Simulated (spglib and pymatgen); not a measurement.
# Lu$_{3}$SnC: one structure

```cif
data_CLu3Sn
_chemical_formula_sum 'Lu3 Sn1 C1'
_space_group_name_H-M_alt 'Pm-3m'
_space_group_IT_number 221
_space_group_name_Hall '-P 4 2 3'
_cell_length_a 4.72822
_cell_length_b 4.72822
_cell_length_c 4.72822
_cell_angle_alpha 90.000
_cell_angle_beta 90.000
_cell_angle_gamma 90.000
loop_
_atom_site_label
_atom_site_type_symbol
_atom_site_symmetry_multiplicity
_atom_site_Wyckoff_symbol
_atom_site_fract_x
_atom_site_fract_y
_atom_site_fract_z
_atom_site_occupancy
Lu1 Lu 3 c 0.00000 0.50000 0.50000 1
Sn1 Sn 1 a 0.00000 0.00000 0.00000 1
C1 C 1 b 0.50000 0.50000 0.50000 1
```

Task: Which lines does a powder of this crystal give with Ag Kα radiation (λ = 0.560885 Å)?

Result: Simulated powder pattern, Ag Kα, λ = 0.560885 Å (kinematic, ideal powder, no thermal factors, no anomalous dispersion; the 30 strongest lines at most, above 1 %, up to 2θ = 30°):

| 2θ (°) | d (Å) | I/Imax (%) | hkl |
|---|---|---|---|
| 6.80 | 4.728 | 3.0 | (100) |
| 9.62 | 3.343 | 1.2 | (110) |
| 11.79 | 2.730 | 100 | (111) |
| 13.63 | 2.364 | 56 | (200) |
| 15.24 | 2.115 | 1.8 | (210) |
| 19.32 | 1.672 | 44 | (220) |
| 20.50 | 1.576 | 1.1 | (221)+(300) |
| 22.69 | 1.426 | 52 | (311) |
| 23.71 | 1.365 | 16 | (222) |
| 27.45 | 1.182 | 7.5 | (400) |
| 29.97 | 1.085 | 22 | (331) |

Coordinates from mp-10609 of the Materials Project (computed, not measured). Worked out with spglib and pymatgen to 0.01 Å.
